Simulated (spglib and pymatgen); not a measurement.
```cif
data_H4Mn4O8
_chemical_formula_sum 'Mn4 H4 O8'
_space_group_name_H-M_alt 'P21/c'
_space_group_IT_number 14
_space_group_name_Hall '-P 2ybc'
_cell_length_a 5.30281
_cell_length_b 5.23014
_cell_length_c 5.31343
_cell_angle_alpha 90.000
_cell_angle_beta 113.597
_cell_angle_gamma 90.000
loop_
_space_group_symop_operation_xyz
  'x, y, z'
  '-x, -y, -z'
  '-x, y+1/2, -z+1/2'
  'x, -y+1/2, z+1/2'
loop_
_atom_site_label
_atom_site_type_symbol
_atom_site_symmetry_multiplicity
_atom_site_Wyckoff_symbol
_atom_site_fract_x
_atom_site_fract_y
_atom_site_fract_z
_atom_site_occupancy
Mn1 Mn 4 e 0.73738 0.01303 0.24782 1
H1 H 4 e 0.21983 0.02394 0.26786 1
O1 O 4 e 0.12645 0.12473 0.37012 1
O2 O 4 e 0.37529 0.86959 0.11971 1
```

Question: Which lines does a powder of this crystal give with neutron radiation (λ = 1.5401 Å)?

Answer: Simulated powder pattern, neutron, λ = 1.5401 Å (kinematic, ideal powder, no thermal factors, coherent scattering alone; the 30 strongest lines at most, above 1 %, up to 2θ = 90°):

| 2θ (°) | d (Å) | I/Imax (%) | hkl |
|---|---|---|---|
| 34.25 | 2.615 | 24 | (020) |
| 35.29 | 2.541 | 50 | (111) |
| 36.88 | 2.435 | 19 | (002) |
| 36.96 | 2.430 | 18 | (200) |
| 39.96 | 2.253 | 78 | (-1 2 1) |
| 40.58 | 2.221 | 100 | (-2 0 2) |
| 40.84 | 2.207 | 40 | (012) |
| 40.91 | 2.204 | 38 | (210) |
| 51.21 | 1.782 | 20 | (022) |
| 51.27 | 1.780 | 19 | (220) |
| 54.12 | 1.693 | 14 | (-2 2 2) |
| 54.79 | 1.674 | 20 | (-1 1 3) |
| 54.90 | 1.670 | 19 | (-3 1 1) |
| 62.00 | 1.495 | 20 | (131) |
| 65.81 | 1.417 | 15 | (032) |
| 65.86 | 1.416 | 13 | (230) |
| 72.16 | 1.308 | 39 | (040) |
| 73.41 | 1.288 | 35 | (-3 2 3) |
| 73.95 | 1.280 | 18 | (-2 1 4) |
| 74.10 | 1.278 | 18 | (-4 1 2) |
| 74.63 | 1.270 | 13 | (222) |
| 76.72 | 1.241 | 19 | (-1 3 3) |
| 76.81 | 1.240 | 20 | (-3 3 1) |
| 78.13 | 1.222 | 28 | (123) |
| 78.22 | 1.221 | 27 | (321) |
| 78.48 | 1.217 | 37 | (004) |
| 78.67 | 1.215 | 34 | (400) |
| 83.90 | 1.152 | 8.5 | (042) |
| 83.95 | 1.151 | 8.3 | (240) |
| 88.50 | 1.104 | 8.2 | (024) |

The structure is the DFT-relaxed one (GGA, GGA+U or r2SCAN) of Materials Project entry mp-29159. (spglib and pymatgen; tolerance 0.01 Å.)
